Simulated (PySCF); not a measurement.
F3Si, SMILES F[Si](F)F (connectivity only; charge and spin as stated), charge +1, multiplicity 1. Atoms are numbered in the order given.

```xyz
4

F      1.5248     0.0000     0.0000
Si     0.0000     0.0000     0.0000
F     -0.7624     1.3206     0.0000
F     -0.7624    -1.3206     0.0000
```
Charge +1, spin multiplicity 1.

Geometry: TPSSh-D3(BJ)/def2-TZVP. The multiplicity is an assumed one; other spin states were not compared. The isomer is the one that the SMILES or the coordinates give; other isomers of the formula were not compared.

These are SMD-ωB97X/def2-SVP in PySCF values and carry that method's errors.

Solvation free energies are E(SMD) − E(gas) at the gas-phase geometry, for 1 M in both phases.

**Question.** Estimate the solvation free energies in water, cyclohexanone, n-hexane. (Estimate from the structure and the level; the computed values follow.)

**Answer.** 
```json
[
 {"solvent": "water", "ΔG(solv) (kcal/mol)": "-65.2", "its non-electrostatic (CDS) part": "2.3"},
 {"solvent": "cyclohexanone", "ΔG(solv) (kcal/mol)": "-63.2", "its non-electrostatic (CDS) part": "0.7"},
 {"solvent": "n-hexane", "ΔG(solv) (kcal/mol)": "-31.6", "its non-electrostatic (CDS) part": "-0.1"}
]
```
